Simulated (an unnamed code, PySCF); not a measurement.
Gas-phase reaction (SMILES): CO[Si](O)(OC)OC [hydroxy(trimethoxy)silane] + 7 [H][H] (H2) -> 3 C (CH4) + 4 O (H2O) + [SiH4] (SiH4); energy of full hydrogenation.

Structures are relaxed separately at B3LYP-D3(BJ)/def2-TZVP in the unnamed code, one conformer each, not searched for the lowest. Cores are frozen in the correlated levels unless marked. No spin-orbit coupling. Non-relativistic. CBS(X,Y): correlation extrapolated as X^-3; Hartree-Fock from the larger set. The bracket is a focal-point correction in the basis named. Thermal terms are rigid-rotor harmonic-oscillator values from B3LYP-D3(BJ) frequencies (unnamed code or PySCF) at 298.15 K and 1 atm. 1 Eh = 627.5095 kcal/mol.

| species | E, RI-MP2/CBS(aug-cc-pV(T+d)Z,aug-cc-pV(Q+d)Z)+[CCSD(T)-MP2]/aug-cc-pV(T+d)Z (unnamed code) (Eh) | E, B3LYP-D3(BJ)/def2-TZVPD (unnamed code + dftd3) (Eh) | H - E (Eh) |
|---|---|---|---|
| CO[Si](O)(OC)OC | -710.12530 | -711.14709 | 0.15597 |
| [H][H] (H2) | -1.17524 | -1.17983 | 0.01336 |
| C (CH4) | -40.46129 | -40.53958 | 0.04840 |
| O (H2O) | -76.37791 | -76.46738 | 0.02495 |
| [SiH4] (SiH4) | -291.46108 | -291.91976 | 0.03520 |

Question: Work out ΔE and ΔH at 298.15 K at the first level, then ΔH at the second.

Answer: 
1. ΔE = [3×(-40.46129) + 4×(-76.37791) + (-291.46108)] - [(-710.12530) + 7×(-1.17524)] = -0.00461 Eh = -2.9 kcal/mol at RI-MP2/CBS(aug-cc-pV(T+d)Z,aug-cc-pV(Q+d)Z)+[CCSD(T)-MP2]/aug-cc-pV(T+d)Z.
2. The terms H - E add up to 0.03071 Eh, so ΔH = (-0.00461 + (0.03071))×627.5095 = 16.4 kcal/mol.
3. At B3LYP-D3(BJ)/def2-TZVPD the same steps give ΔE = -1.3 and ΔH = 17.9 kcal/mol, a shift of +1.5 from the first level.
4. These values are not checked against measurement here, since the tables used lack a sound gas-phase enthalpy of formation for at least one species.
